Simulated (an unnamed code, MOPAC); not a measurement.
Complex: CH5NSe (SMILES C[Se]N) (first 8 atoms) with CH4 (SMILES C); geometry from B3LYP-D3(BJ)/def2-TZVP.
(charge 0, multiplicity 1):
```csv
atom,x (Å),y (Å),z (Å)
C,-1.5147,-0.5755,-0.8686
Se,-1.0160,-0.3729,1.0252
N,0.7173,-1.0390,1.0469
H,-1.4872,-1.6245,-1.1563
H,-2.5343,-0.2007,-0.9625
H,-0.8530,0.0149,-1.4988
H,0.7408,-2.0110,0.7644
H,1.3270,-0.4958,0.4482
C,0.0559,-0.0385,4.5918
H,-0.2024,0.9951,4.3635
H,0.6093,-0.0756,5.5298
H,-0.8574,-0.6252,4.6858
H,0.6644,-0.4451,3.7854
```

Counterpoise-corrected where a basis set is named; no monomer relaxation.

The state that PM7 reach isn't checked; PM7 holds dispersion and hydrogen-bond terms.

Programs: unnamed code (Gaussian basis) for Hartree–Fock, density functionals and correlated methods; MOPAC for PM7 (differences of heats of formation). Each number belongs to the level named beside it.

Problem. One of these levels gives 0.43 kcal/mol for the interaction energy. Name it.
A. PM7
B. PBE0/def2-TZVPPD
C. B3LYP/def2-TZVPPD

Solution. C, B3LYP/def2-TZVPPD. The others give -0.84 (PM7), -0.24 (PBE0/def2-TZVPPD)

The unnamed code is a first-principles code.
